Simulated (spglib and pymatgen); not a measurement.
A powder of Dy$_{4}$MgCo is cubic.

Simulated powder pattern, Cu Kα, λ = 1.54184 Å (kinematic, ideal powder, no thermal factors, no anomalous dispersion; the 18 strongest lines at most, above 1 %, up to 2θ = 90°):

```tsv
2θ (°)	I/Imax (%)
11.37	18
26.45	7.7
28.87	58
32.54	68
34.57	100
37.75	28
48.21	12
52.12	9.9
55.82	20
58.06	61
59.38	14
69.36	13
71.35	10
72.54	9.9
84.79	11
86.67	11
87.80	18
89.67	16
```

Task: Assign Miller indices and find the cell.

Result: Centring F, a = 13.4802 Å, b = 13.4802 Å, c = 13.4802 Å, α = 90.00°, β = 90.00°, γ = 90.00°. Lines: 11.37° (111), 26.45° (400), 28.87° (331), 32.54° (422), 34.57° (511)+(333), 37.75° (440), 48.21° (551)+(711), 52.12° (553)+(731), 55.82° (733), 58.06° (822)+(660), 59.38° (555)+(751), 69.36° (755)+(933), 71.35° (10 2 0)+(862), 72.54° (951)+(773), 84.79° (973)+(11 3 3), 86.67° (884)+(12 0 0), 87.80° (11 5 1)+(777), 89.67° (10 6 4)+(12 2 2). The structure behind the pattern has space group F-43m (No. 216); the lines alone need not fix it.

Structure: Materials Project mp-1212913, relaxed with DFT. Analysis: spglib and pymatgen, 0.01 Å.
